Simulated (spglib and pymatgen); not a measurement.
## NdHg₂ in P6/mmm

Space group P6/mmm (No. 191); a = b = 4.9918 Å, c = 3.5213 Å, α = β = 90.00°, γ = 120.00°

```tsv
atom	site	symmetry	x	y	z
Nd	1a	6/mmm	0.0000	0.0000	0.0000
Hg	2d	-6m2	0.3333	0.6667	0.5000
```

Q: What layers does a cut along (110) meet, and what is the surface unit cell?

A: Surface mesh 3.521 Å × 8.646 Å, angle 90.0°, area 30.45 Å². The stacking repeats (up to a lateral shift) every 2.496 Å. Layers (atoms within 0.1 Å grouped), per mesh:

```
layer  height (Å)   atoms  gap to next (Å)
-----  ----------  ------  ---------------
1            0.00  Nd Hg2             2.50
```

Structure: Materials Project mp-11468, relaxed with DFT. By spglib and pymatgen, symprec 0.01 Å.
